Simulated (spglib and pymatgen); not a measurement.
Simulated powder pattern, Cu Kα, λ = 1.54184 Å (kinematic, ideal powder, no thermal factors, no anomalous dispersion; the 14 strongest lines at most, above 1 %, up to 2θ = 90°):

```
2θ (°)  I/Imax (%)
------  ----------
14.08           12
26.11          100
28.38           14
30.42           37
31.82           50
33.67           29
44.14           13
45.62           12
46.95           21
49.31           26
51.55           31
57.50           15
65.22           14
83.63          8.9
```

Problem. To which candidate does the pattern belong?
A) HfO2, Pbca (No. 61), a = 5.0377 Å, b = 9.9722 Å, c = 5.2024 Å, α = β = γ = 90.00°
B) V2O5, Pnma (No. 62), a = 9.9843 Å, b = 3.5724 Å, c = 9.9715 Å, α = β = γ = 90.00°
C) Pb3O4, P4₂/mbc (No. 135), a = b = 8.8940 Å, c = 6.6460 Å, α = β = γ = 90.00°
D) PbCl2, P2₁/c (No. 14), a = 10.0690 Å, b = 4.2440 Å, c = 15.6256 Å, α = γ = 90.00°, β = 90.18°

Solution. C, Pb3O4, P4₂/mbc (No. 135), a = b = 8.8940 Å, c = 6.6460 Å, α = β = γ = 90.00°

Other candidates: HfO2, DFT-relaxed, Materials Project mp-1858; PbCl2, DFT-relaxed, Materials Project mp-619071; V2O5, DFT-relaxed, Materials Project mp-25288.

Structure: Materials Project mp-22633, relaxed with DFT. Worked out with spglib and pymatgen to 0.01 Å.
